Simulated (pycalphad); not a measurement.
Phase fractions of Y-7.27Cu (at.%)

All values are pycalphad results on the COST 507 light-alloy database (1999) (1 atm), not direct measurements. The data set is of 1999 and partly superseded. Phase fractions are per mole of atoms. Diffusion is slow at the low end, where real alloys seldom reach equilibrium.

```json
[
 {"T (°C)": "1437", "LIQUID": "1.000", "HCP_A3": "-", "CUY": "-"},
 {"T (°C)": "1357", "LIQUID": "0.508", "HCP_A3": "0.492", "CUY": "-"},
 {"T (°C)": "1277", "LIQUID": "0.352", "HCP_A3": "0.648", "CUY": "-"},
 {"T (°C)": "1197", "LIQUID": "0.292", "HCP_A3": "0.708", "CUY": "-"},
 {"T (°C)": "1117", "LIQUID": "0.260", "HCP_A3": "0.740", "CUY": "-"},
 {"T (°C)": "1037", "LIQUID": "0.239", "HCP_A3": "0.761", "CUY": "-"},
 {"T (°C)": "957", "LIQUID": "0.225", "HCP_A3": "0.775", "CUY": "-"},
 {"T (°C)": "877", "LIQUID": "0.214", "HCP_A3": "0.786", "CUY": "-"},
 {"T (°C)": "797", "LIQUID": "0.205", "HCP_A3": "0.795", "CUY": "-"},
 {"T (°C)": "717", "LIQUID": "-", "HCP_A3": "0.855", "CUY": "0.145"},
 {"T (°C)": "637", "LIQUID": "-", "HCP_A3": "0.855", "CUY": "0.145"},
 {"T (°C)": "557", "LIQUID": "-", "HCP_A3": "0.855", "CUY": "0.145"},
 {"T (°C)": "477", "LIQUID": "-", "HCP_A3": "0.855", "CUY": "0.145"},
 {"T (°C)": "397", "LIQUID": "-", "HCP_A3": "0.855", "CUY": "0.145"},
 {"T (°C)": "317", "LIQUID": "-", "HCP_A3": "0.855", "CUY": "0.145"},
 {"T (°C)": "237", "LIQUID": "-", "HCP_A3": "0.855", "CUY": "0.145"}
]
```

Database names, with the compositions (at.%) that they take in these runs: CUY: Y 50 Cu 50. HCP_A3 is hcp.
